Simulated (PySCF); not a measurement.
GeH3O4, charge -1, multiplicity 1. Atoms are numbered in the order given.

```xyz
8

O     -1.4040     1.1106     0.2293
Ge    -0.1058     0.0510     0.0337
O     -0.4049    -1.2651    -1.2003
O      1.4693     0.8527    -0.4948
O      0.5760    -0.9137     1.4237
H     -1.2541    -1.0553    -1.6071
H      1.2580     1.7768    -0.6726
H      1.4901    -0.6294     1.5387
```
Charge -1, spin multiplicity 1.

Geometry: B3LYP-D3(BJ)/def2-SVPD. The multiplicity is an assumed one; no other spin state was optimised. The isomer is the one that the SMILES or the coordinates give; other isomers of the formula were not compared. One conformer was computed; it need not be the lowest.

The numbers are results of HF/pcSseg-1 (PySCF), not measurements.

GIAO shieldings, no solvent; atoms listed in one row are averaged. δ = σ(ref) − σ: ¹⁷O against H2O (σ = 333.0 ppm); ⁷³Ge against GeH4 (σ = 1776.1 ppm); ¹H against TMS (σ = 31.99 ppm), references at their B3LYP-D3(BJ)/def2-TZVP geometries, non-relativistic.

Problem. Estimate the chemical shifts. (An estimate is asked for; the answer gives what the named calculation found.)

Solution. 
```csv
nucleus,atoms,count,δ (ppm)
¹⁷O,O1,1,78.5
¹⁷O,O3,1,35.9
¹⁷O,O4,1,35.1
¹⁷O,O5,1,25.2
⁷³Ge,Ge2,1,242.6
¹H,H8,1,0.52
¹H,H6,1,0.27
¹H,H7,1,0.24
```
